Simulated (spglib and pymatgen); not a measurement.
An unreduced description of a crystal follows.

```xyz
34
Lattice="7.0810 9.6452 -9.8584 -1.4884 4.5877 7.3075 5.4695 6.6825 2.1642" Properties=species:S:1:pos:R:3 pbc="T T T"
Cr     6.7633     9.1664    -1.4882
O      2.9813     5.3920    -1.0665
O      6.8003    10.5687    -5.6756
O      3.1056     8.6872     2.1088
O     -0.0273     6.1836     5.4296
O      8.7211    17.3721     2.3259
O      6.8503    15.2766    -2.0191
O      4.2654    11.1274     2.7444
O      3.4058     6.2988     1.5502
O      5.0486    11.9500     5.0076
O      4.2201     7.1279     3.7522
O      7.7126    12.1615    -3.9420
O      1.7744     6.9262     3.4116
O      8.9226    14.5874    -3.2547
O     10.7440    18.6559    -2.1338
O      5.3600     9.5705     4.3796
O      1.5123     7.3272     7.1265
O      7.8086    15.7808     0.6139
O      6.5212     9.9897    -3.2828
O      6.9227    10.9424    -0.6063
O      9.0258    17.8983    -0.0616
O      8.7225    12.6330    -1.2942
O      6.6415    13.3408    -0.0522
O      4.7928     9.2183    -1.2066
O      1.2188     4.6538     0.9746
P      7.6659    12.1897    -0.2397
P      5.3417    11.0370     3.8623
P      3.0633     7.2579     2.7252
P      7.8265    15.6854    -3.1586
P      9.0082    16.7122     0.9480
P      6.5825    11.1343    -4.2465
W      9.4671    12.6839    -3.1457
W      3.1860     4.5124     0.7050
W      7.5707    10.6499    -7.5004
```

**Question.** Find the space group, the conventional cell and the occupied Wyckoff positions.

**Answer.** Trigonal, point group 3, Pearson symbol hR34; the primitive cell holds 34 atoms. Sites, in one of the equivalent choices of origin:

Space group R3, hexagonal axes (No. 146); a = b = 8.7557 Å, c = 21.9844 Å, α = β = 90.00°, γ = 120.00°

| atom | site | symmetry | x | y | z |
|---|---|---|---|---|---|
| Cr | 3a | 3. | 0.0000 | 0.0000 | 0.1427 |
| P | 9b | 1 | 0.0006 | 0.2827 | 0.2484 |
| P | 9b | 1 | 0.3738 | 0.3271 | 0.0838 |
| W | 3a | 3. | 0.0000 | 0.0000 | 0.8577 |
| W | 3a | 3. | 0.0000 | 0.0000 | 0.6428 |
| W | 3a | 3. | 0.0000 | 0.0000 | 0.3581 |
| O | 9b | 1 | 0.4684 | 0.3101 | 0.0265 |
| O | 9b | 1 | 0.4697 | 0.1639 | 0.2436 |
| O | 9b | 1 | 0.1967 | 0.0252 | 0.5910 |
| O | 9b | 1 | 0.0313 | 0.2029 | 0.1928 |
| O | 9b | 1 | 0.6385 | 0.1323 | 0.1404 |
| O | 9b | 1 | 0.1958 | 0.1661 | 0.0888 |
| O | 9b | 1 | 0.1685 | 0.1983 | 0.4100 |
| O | 9b | 1 | 0.2018 | 0.0278 | 0.3076 |

Structure: Materials Project mp-775489, relaxed with DFT. By spglib and pymatgen, symprec 0.01 Å.
